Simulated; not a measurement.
Relaxation of the atoms of CaMg6V (P1, 8 atoms in the cell) at several settings

```
CaMg6V
1.0
    5.22393     0.00000     0.00000
    0.00000     3.26148     5.59541
    0.00000    -3.26148     5.59541
Ca Mg V
1 6 1
Direct
  0.49738   0.83963   0.83221
  0.49561   0.82706   0.32931
  0.48781   0.33488   0.82912
  0.99533   0.65743   0.17963
  0.02516   0.17809   0.64802
  0.99809   0.65082   0.66631
  0.98893   0.16669   0.17458
  0.51169   0.34541   0.34083
```
Moments meant for the start (each program seeds them in its own way; μB, in the order of the atoms Ca Mg Mg Mg Mg Mg Mg V): 0.0 0.0 0.0 0.0 0.0 0.0 0.0 2.0.

Base: PBEsol, PAW files made with PBE. Its settings: basis.ecutwfc = 420 eV; kpoints.mp_grid.grid = 4 3 3; kpoints.mp_grid.shift = 0.5 0.5 0.5; hamiltonian.xc = pbesol; hamiltonian.pseudopotentials = {kind: paw} (the program's default PAW files); magnetization.spin_polarized = true; scf.occupations.method = methfessel_paxton; scf.occupations.width = 0.272 eV. Starting volume 23.83 Å³ per atom.

Each line gives the change from the base single point and the result:

- atoms moved at random; scf.convergence.dr2_threshold: default (1e-07 eV) → 0.001 eV; relax: default → atoms; relax.f_tol: default → 0.03 eV/Å: pressure -0.94 GPa; largest force (vector length) 0.012 eV/Å; relaxation steps 3; free energy against the base single point -8.5 meV/atom.
- relax: default → atoms: pressure -0.93 GPa; largest force (vector length) 0.003 eV/Å; relaxation steps 4; free energy against the base single point -8.6 meV/atom.
- atoms moved at random; relax: default → atoms; relax.f_tol: default → 0.005 eV/Å: pressure -0.93 GPa; largest force (vector length) 0.001 eV/Å; relaxation steps 4; free energy against the base single point -8.6 meV/atom.

The starting cell comes from a database of computed structures (which also holds hypothetical and non-ambient phases and stackings), without a prior relaxation at this level. Its atoms were displaced at random from the sites of space group no. 38. With one magnetic atom in the cell only a parallel order is possible. The program's pressure includes its estimate of the finite-basis (Pulay) stress.

Keys are those of the program.
